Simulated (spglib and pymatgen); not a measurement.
Rb$_{2}$(NbBr$_{3}$)$_{3}$ in C2/m

Space group C2/m (No. 12); a = 11.040 Å, b = 17.773 Å, c = 10.339 Å, α = γ = 90.00°, β = 116.14°

```tsv
atom	site	symmetry	x	y	z
Rb	8j	1	0.1057	0.1594	0.3242
Nb	4i	m	0.3897	0.0000	0.1230
Nb	8j	1	0.1282	0.4164	0.1352
Br	4g	2	0.0000	0.2945	0.0000
Br	8j	1	0.3032	0.3027	0.3196
Br	8j	1	0.2916	0.3965	0.0146
Br	4i	m	0.2419	0.0000	0.2855
Br	4i	m	0.1836	0.0000	0.6690
Br	8j	1	0.0225	0.3974	0.3147
```

Task: Decompose the zone-centre vibrations into irreducible representations and say which are IR or Raman active.

Result: Point group 2/m, 28 atoms in the primitive cell, 84 modes. Γ = 22Ag + 20Bg + 19Au + 23Bu. Acoustic: Au + 2Bu. IR active: 18Au + 21Bu. Raman active: 22Ag + 20Bg. Silent: none. (Labels as in phonopy's character tables, standard setting.)

Structure: Materials Project mp-1209652, relaxed with DFT. By spglib and pymatgen, symprec 0.01 Å.
